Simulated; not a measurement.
**CuSn2 (built on the sites of a database entry of Zr2Cu): a soft mode frozen in**

Aim: this structure of CuSn2 (built on the sites of a database entry of Zr2Cu) is to be tested for unstable modes, and one is followed downhill.

Method: DFT PBEsol, scalar-relativistic, plane waves, PAW.

This is a report of a sequence of runs, with most program output left out.

The structure was built from a prototype and need not be the compound's stable phase.

## 1. The structure

It takes space group I4/mmm (No. 139, tetragonal). Conventional cell: a = 3.143 Å, b = 3.143 Å, c = 12.683 Å, α = 90.00°, β = 90.00°, γ = 90.00°. Sn has 4 Cu at 2.84 Å and 4 Sn at 3.14 Å nearest. Nearest to Cu lie 8 Sn at 2.84 Å and 4 Cu at 3.14 Å. Farther neighbours are not listed.

As a file:

```cif
data_structure
_symmetry_space_group_name_H-M 'P 1'
_symmetry_Int_Tables_number 1
_cell_length_a 6.7195
_cell_length_b 6.7195
_cell_length_c 6.7195
_cell_angle_alpha 152.950
_cell_angle_beta 152.950
_cell_angle_gamma 38.627
_cell_volume 62.64
loop_
_atom_site_label
_atom_site_type_symbol
_atom_site_fract_x
_atom_site_fract_y
_atom_site_fract_z
_atom_site_occupancy
Sn1 Sn 0.36117 0.36117 0.00000 1
Sn2 Sn 0.63883 0.63883 0.00000 1
Cu3 Cu 0.00000 0.00000 0.00000 1
```

## 2. The dispersion

The cell comes from relaxations at this level that are not shown. Stability and thermal properties need the whole zone. Linear response on a 2×2×2 q mesh gives force constants as far as a supercell of that size would.

input.yaml

```yaml
crystal:
  lattice:
    - [-1.5714583675, 1.5714583675, 6.341300319]
    - [1.5714583675, -1.5714583675, 6.341300319]
    - [1.5714583675, 1.5714583675, -6.341300319]
  atoms:
    - { symbol: Sn, position: [0.3611679159, 0.3611679159, 0.0] }
    - { symbol: Sn, position: [0.6388320841, 0.6388320841, 0.0] }
    - { symbol: Cu, position: [0.0, 0.0, 0.0] }
kpoints:
  mp_grid: { grid: [16, 16, 16] }
hamiltonian:
  xc: pbesol
scf:
  occupations: { method: methfessel_paxton, width: 0.15 }
output:
  eigenvalues: true
phonons:
  method: dfpt
  qmesh: [2, 2, 2]
  temperatures: { t_max: 1000, t_step: 50 }
  qpath:
    path:
      - [[0.0, 0.0, 0.0], [0.0, 0.0, 0.5], [0.25, 0.25, 0.25], [0.0, 0.5, 0.0], [0.0, 0.0, 0.0], [0.5, 0.5, -0.5], [0.26535285, 0.73464715, -0.26535285]]
      - [[-0.26535285, 0.26535285, 0.26535285], [0.0, 0.0, 0.0]]
      - [[0.0, 0.0, 0.5], [-0.03070571, 0.03070571, 0.5]]
      - [[0.5, 0.5, -0.03070571], [0.5, 0.5, -0.5]]
    npoints: 10
```

Command:

```
dft run input.yaml --threads 8 --pin off --max-ram 14336MiB --backend cpu --events-out ev --progress --plain --runs-dir out
```

The job ended after 9.6 min (8 threads of Arm Neoverse V2, shared host; peak memory 5.3 GiB).

This step gave:

```
volume per atom                                         : 20.88 Å³
gap on the k-mesh                                       : 0 eV
sum-rule residual before enforcement                    : 4.18e-5 eV/Å²
lowest frequency on the path                            : -46.84 cm⁻¹
point group                                             : 4/mmm
highest frequency on the path or at a solved wavevector : 150.2 cm⁻¹
highest optical mode at the zone centre (no LO-TO term) : 134.5 cm⁻¹
lowest optical zone-centre mode                         : 37.73 cm⁻¹
lowest mode on the q mesh (acoustic modes at Γ apart)   : -32 cm⁻¹
```

Frequencies (cm⁻¹) solved at each irreducible wavevector; negative means imaginary. Frequencies by wavevector, by row:

```
q in reciprocal lattice units  star  mode 1  mode 2  mode 3  mode 4  mode 5  mode 6  mode 7  mode 8  mode 9
                        0 0 0     1       0       0       0    37.7    37.7    93.3    93.3   111.7   134.5
                     0 0 -0.5     2   -10.2    18.4    53.3    56.1   113.2     117   127.5   141.8     146
                     0 -0.5 0     4     -32    33.1    40.8    62.5    83.3    90.8   117.4   135.2   150.2
               -0.5 -0.5 -0.5     1    17.3    17.3    41.9    41.9    60.9    88.6    88.6    99.6   138.9
```

Interpolated from a 2×2×2 q mesh, rough between the solved points. Phonon branches along the path, in cm⁻¹:

```
     point  branch 1  branch 2  branch 3  branch 4  branch 5  branch 6  branch 7  branch 8  branch 9
         Γ         0         0         0        38        38        93        93       112       134
   halfway        31        37        44        70        96       101       113       118       132
         X       -10        18        53        56       113       117       128       142       146
   halfway        -7        16        53        56       113       118       126       143       146
         P        10        10        53        56       113       122       122       144       144
   halfway       -45        55        64        77        91        96       121       141       141
         N       -32        33        41        62        83        91       117       135       150
   halfway        27        34        40        50        80        91        96       121       137
         Γ         0         0         0        38        38        93        93       112       134
   halfway        12        12        40        40        40        91        91       107       137
         M        17        17        42        42        61        89        89       100       139
   halfway        23        40        42        44        90        94        98       111       136
         S       -32        32        41        59        89        91       115       135       150
jump to S0       -32        32        41        59        89        91       115       135       150
   halfway        28        38        39        46        80        91        98       123       138
         Γ         0         0         0        38        38        93        93       112       134
 jump to X       -10        18        53        56       113       117       128       142       146
   halfway       -11        19        53        56       113       117       128       142       146
         R       -13        20        54        58       112       116       128       141       146
jump to G′       -13        20        54        58       112       116       128       141       146
   halfway        37        43        46        82        87        91       114       116       133
         M        17        17        42        42        61        89        89       100       139
```

Symmetry leaves 4 wavevectors to solve. The lowest mode among them, the acoustic zeros apart, lies at q = (0, -0.5, 0) and is imaginary, 32.0i cm⁻¹, so the energy falls along it. Between them the interpolated path dips to 47i cm⁻¹.

## 3. The mode frozen in, largest atomic shift 0 Å

The mode followed lies at q = (0, -0.5, 0) with frequency 32.0i cm⁻¹, the softest among the wavevectors solved. At small amplitude the distorted cell has space group no. 12 by a symmetry search on the positions. The undistorted cell that holds it gives the zero of energy on the same k mesh.

System of this step: CuSn2 (built on the sites of a database entry of Zr2Cu). It takes space group I4/mmm (No. 139, tetragonal). Conventional cell: a = 3.143 Å, b = 3.143 Å, c = 12.683 Å, α = 90.00°, β = 90.00°, γ = 90.00°. Nearest to Sn lie 4 Cu at 2.84 Å and 4 Sn at 3.14 Å. Nearest to Cu lie 8 Sn at 2.84 Å and 4 Cu at 3.14 Å. Farther neighbours are not listed.

input.yaml

```yaml
crystal:
  lattice:
    - [0.0, -3.1429167351, 0.0]
    - [-6.2858334701, 0.0, 0.0]
    - [1.5714583675, -1.5714583675, -6.341300319]
  atoms:
    - { symbol: Sn, position: [0.3611679159, 0.3194160421, 0.2776641683] }
    - { symbol: Sn, position: [0.3611679159, 0.8194160421, 0.2776641683] }
    - { symbol: Sn, position: [0.6388320841, 0.1805839579, 0.7223358317] }
    - { symbol: Sn, position: [0.6388320841, 0.6805839579, 0.7223358317] }
    - { symbol: Cu, position: [0.0, 0.0, 0.0] }
    - { symbol: Cu, position: [0.0, 0.5, 0.0] }
kpoints:
  mp_grid: { grid: [10, 6, 10] }
hamiltonian:
  xc: pbesol
scf:
  occupations: { method: methfessel_paxton, width: 0.15 }
output:
  forces: true
  stress: true
  eigenvalues: true
```

It took 7.4 s on 8 threads; peak memory 1.2 GiB.

Numbers from this step:

| Item | Value |
| --- | --- |
| pressure | 0.1092 GPa |
| energy from the undistorted cell | 0 meV/atom |

The run ends at a pressure of 0.11 GPa, with forces up to 0.0073 eV/Å.

## 4. The mode frozen in, largest atomic shift 0.14 Å

The atoms are moved along the unstable eigenvector, the largest shift by 0.14 Å, with the cell fixed.

input.yaml, the sections that differ from step 3:

```yaml
crystal:
  lattice:
    - [0.0, -3.1429167351, 0.0]
    - [-6.2858334701, 0.0, 0.0]
    - [1.5714583675, -1.5714583675, -6.341300319]
  atoms:
    - { symbol: Sn, position: [0.3665355792, 0.3158893396, 0.2669288416] }
    - { symbol: Sn, position: [0.3558002525, 0.8229427445, 0.2883994949] }
    - { symbol: Sn, position: [0.6334644208, 0.1841106604, 0.7330711584] }
    - { symbol: Sn, position: [0.6441997475, 0.6770572555, 0.7116005051] }
    - { symbol: Cu, position: [0.0004317505, -0.022471138, -0.0008635011] }
    - { symbol: Cu, position: [-0.0004317505, 0.522471138, 0.0008635011] }
# kpoints, hamiltonian, scf, output: as in step 3
```

Wall time 7.7 s (8 threads); peak memory 1.2 GiB.

Numbers from this step:

* pressure: 0.1449 GPa
* energy from the undistorted cell: -0.593 meV/atom

The energy, extrapolated to zero smearing, is -0.59 meV/atom against the undistorted cell.

The run ends at a pressure of 0.14 GPa, with forces up to 0.037 eV/Å.

## 5. Energy along the mode, all amplitudes (two of the runs are shown above)

An imaginary frequency means negative curvature, so the energy should fall and then rise again as anharmonic terms take over.

Numbers from this step:

```
depth at the lowest point sampled  : 0.593 meV/atom
largest atomic shift at that point : 0.14 Å
```

Energy from the parent against largest atomic shift:

```
largest atomic shift (Å)  energy from the parent (meV/atom)
                   0.000                                  0
                   0.040                             -0.084
                   0.080                             -0.293
                   0.140                             -0.593
                   0.220                              0.022
                   0.320                               6.27
```

Displacement at unit largest shift by atom:

```
atom   x (Å)  y (Å)   z (Å)   size
 Sn1   0.038  0.000   0.486  0.487
 Sn2  -0.038  0.000  -0.486  0.487
 Sn3  -0.038  0.000  -0.486  0.487
 Sn4   0.038  0.000   0.486  0.487
 Cu5   0.999  0.000   0.039  1.000
 Cu6  -0.999  0.000  -0.039  1.000
```

The lowest of the steps tried is at 0.14 Å, 0.593 meV/atom below the parent; the bottom of the well need not coincide with a step.

## 6. Relaxing from the distorted cell

Starting from the lowest point found, all atoms and the cell are let go, so that strain and other modes of the same symmetry can join in.

input.yaml: that of step 4 with these lines changed.

```diff
@@ -22 +22,6 @@
   eigenvalues: true
+relax:
+  adjacent_minimum: "off"
+  f_tol: 0.002
+  max_steps: 120
+  cell: { stress_tol: 0.03 }
```

It took 75 s on 8 threads; peak memory 1.3 GiB.

The steps of the relaxation:

```
step  energy less that of the first step (eV)  largest force component (eV/Å)  pressure (GPa)  volume (Å³)
   1                                   0.0000                          0.0316            0.14       125.28
   2                                  -0.0027                          0.0188           -0.14       125.87
   3                                  -0.0037                          0.0680            0.06       125.36
   4                                  -0.0085                          0.0614            0.00       126.02
   5                                  -0.0125                          0.0604           -0.05       126.45
   6                                  -0.0140                          0.0092           -0.01       126.01
   7                                  -0.0141                          0.0034            0.02       125.98
   8                                  -0.0142                          0.0005            0.00       126.02
  9*                                  -0.0145                          0.0005           -0.01       126.02
```

Relaxation steps marked * repeat the geometry before them on a plane-wave basis chosen anew for their cell, so energy and pressure can jump there.

Forces are held to the 4 operations that the run works with; a distortion that breaks them can't arise in this run.

```
     cell as run  before   after  change
           a (Å)   3.143   3.125  -0.6 %
           b (Å)   6.286   6.257  -0.5 %
           c (Å)   6.719   6.879  +2.4 %
           α (°)  103.52  105.43  +1.8 %
           β (°)   76.48   76.87  +0.5 %
volume (Å³/atom)   20.88   21.00  +0.6 %
```

The atoms that moved most (Å, as changes of fractional coordinates times the final cell):

```
atom      dx     dy      dz  length
 Sn4   0.170  0.000   0.069   0.183
 Sn2  -0.170  0.000  -0.069   0.183
 Sn3   0.132  0.000  -0.089   0.159
 Sn1  -0.132  0.000   0.089   0.159
 Cu6  -0.098  0.000  -0.031   0.103
 Cu5   0.098  0.000   0.031   0.103
```

The relaxed structure:

```xyz
6
Lattice="0.0000 -3.1253 0.0000 -6.2558 0.0000 0.1305 1.6956 -1.5627 -6.4810" Properties=species:S:1:pos:R:3 pbc="T T T"
Sn   -1.6558   -1.5627   -1.5998
Sn   -4.8292   -1.5627   -1.8304
Sn    0.2235   -3.1253   -4.8160
Sn   -2.8588   -3.1253   -4.4549
Cu    0.2368    0.0000    0.0341
Cu   -3.3646    0.0000    0.0312
```

Numbers from this step:

```yaml
pressure: -0.005224 GPa
volume_per_atom: 21.00 Å³
```

The distorted start has space group C2/m; the relaxation ends in C2/m.

## 7. The new phase in its own primitive cell

The relaxed structure is symmetrised, reduced to its primitive cell and relaxed tightly, as its phonons need.

input.yaml

```yaml
crystal:
  lattice:
    - [6.6991618546, -1.5626545627, 0.0]
    - [6.6991618546, 1.5626545627, 0.0]
    - [-1.7096462423, 0.0, 6.0190482249]
  atoms:
    - { symbol: Sn, position: [0.3732243136, 0.3732243136, 0.4165922149] }
    - { symbol: Sn, position: [0.3501984313, 0.3501984313, 0.8968318389] }
    - { symbol: Sn, position: [0.6267756864, 0.6267756864, 0.5834077851] }
    - { symbol: Sn, position: [0.6498015687, 0.6498015687, 0.1031681611] }
    - { symbol: Cu, position: [0.0030274932, 0.0030274932, 0.7894870421] }
    - { symbol: Cu, position: [0.9969725068, 0.9969725068, 0.2105129579] }
kpoints:
  mp_grid: { grid: [10, 10, 6] }
hamiltonian:
  xc: pbesol
scf:
  occupations: { method: methfessel_paxton, width: 0.15 }
output:
  forces: true
  stress: true
  eigenvalues: true
relax:
  adjacent_minimum: "off"
  f_tol: 0.001
  max_steps: 60
  cell: { stress_tol: 0.01 }
```

Elapsed: 18 s, on 8 threads; peak memory 1.2 GiB; 2.4 min of CPU time.

Little changed from the start: no atom moved by 0.005 Å and no cell edge by 0.1 %.

Numbers from this step:

```yaml
pressure: -0.005223 GPa
```

The largest force component left is 0.49 meV/Å and the pressure is -0.005 GPa, within the tolerances set. The cell now holds 21.00 Å³/atom.

## 8. Modes of the new phase, k-mesh 10×10×6

A relaxed structure may still be a saddle point, so its zone-centre modes are computed. No field response is asked, since the mesh shows no gap.

input.yaml: that of step 7 with these lines changed.

```diff
@@ -19,9 +19,4 @@
 output:
-  forces: true
-  stress: true
   eigenvalues: true
-relax:
-  adjacent_minimum: "off"
-  f_tol: 0.001
-  max_steps: 60
-  cell: { stress_tol: 0.01 }
+phonons:
+  method: dfpt
```

Wall time 3.5 min (8 threads); peak memory 4.1 GiB; 27 min of CPU time.

This step gave:

```yaml
sum_rule_residual_before_enforcement: 1.29e-4 eV/Å²
point_group: 2/m
highest_optical_mode_at_the_zone_centre_no_lo_to_term: 156.2 cm⁻¹
lowest_optical_zone_centre_mode: 27.1 cm⁻¹
```

Patterns of degenerate modes are one choice out of their space. The modes at Γ (shares of kinetic energy by element, %):

```
mode  frequency (cm⁻¹)  symmetry  Sn %  Cu %
   1               0.0  acoustic    79    21
   2               0.0  acoustic    79    21
   3               0.0  acoustic    79    21
   4              27.1        Au    99     1
   5              28.5        Bg    99     1
   6              33.6        Ag    93     7
   7              40.0        Bg   100     0
   8              54.5        Ag    82    18
   9              69.7        Bu    80    20
  10              84.0        Bg     2    98
  11              87.3        Ag    36    64
  12              87.6        Au    22    78
  13              87.8        Bu    40    60
  14             121.4        Ag   100     0
  15             131.9        Bu    79    21
  16             132.3        Ag    39    61
  17             138.7        Bu    43    57
  18             156.2        Ag    50    50
```

Displacements in mode 4 (27.1 cm⁻¹), the largest set to 1:
```
Sn1  0.00  1.00  0.00
Sn2  0.00 -0.89  0.00
Sn3  0.00  1.00  0.00
Sn4  0.00 -0.89  0.00
Cu5  0.00 -0.21  0.00
Cu6  0.00 -0.21  0.00
```

Displacements in mode 6 (33.6 cm⁻¹), the largest set to 1:
```
Sn1 -0.41  0.00  0.64
Sn2  0.03  0.00  1.00
Sn3  0.41  0.00 -0.64
Sn4 -0.03  0.00 -1.00
Cu5 -0.18  0.00 -0.44
Cu6  0.18  0.00  0.44
```

Before it was imposed, the acoustic sum rule was missed by 1.3e-4 eV/Å². Small misses are needed for a sound result but don't prove that mesh and cutoff are converged. The lowest optical mode is real, 27.1 cm⁻¹.

## 9. Summary of results

| Item | Value |
| --- | --- |
| unstable mode of the parent | q = (0, -0.5, 0), 32i cm⁻¹ |
| depth at the lowest point sampled | 0.593 meV/atom |
| largest atomic shift at that point | 0.14 Å |
| space group reached (within 0.01 Å) | C2/m |
| energy gained over the parent (first relaxation, on the mesh of the frozen mode) | 3.02 meV/atom |
| volume per atom, phase reached | 21.0 Å³ |
| lowest optical zone-centre mode, phase reached | 27.1 cm⁻¹ |
| highest optical mode at the zone centre (no LO-TO term), phase reached | 156 cm⁻¹ |

What this shows: Along this mode the structure falls into C2/m, 3.02 meV/atom below the parent. At the parent's cell the well is 0.593 meV/atom deep on the steps tried, with its lowest point at a shift of 0.14 Å. Relaxing atoms and cell changes the gain by +2.43 meV/atom against the lowest step (energies at zero smearing). Most of the total comes from this relaxation. The new phase has no imaginary mode at the zone centre of its cell; other wavevectors were not checked. How so shallow a well moves with the k mesh was not tested. Of the 2 patterns followed to their end from this parent, this one ends 6.56 meV/atom above the lowest, Cmcm. Each path keeps the symmetry of its pattern, so a lower phase may lie along a pattern not tried. The q mesh stands for a supercell only 6.3 Å across, so branches between the solved wavevectors are rough. With no gap, or one that is small against the smearing, the frequencies hang on the k mesh and the smearing, most of all near Kohn anomalies. The phonon runs are without spin polarisation, although the cell has an odd electron count. Spin-orbit coupling is left out, which can matter for the heavy elements here. A phonon run warned that its eigensolver left some bands unconverged in a pass. The starting cell was built on a prototype and not taken from a measurement, so the phase need not exist.

[Logs are printed without paths, hosts, clocks, repeated set-up lines and the standing remarks that a program may print on its own settings, such as how far it seeks lower states.]

[Hosts, paths, dates, database ids (printed as entryN), source tags and the programs' standing remarks are cut or masked in the printed files.]
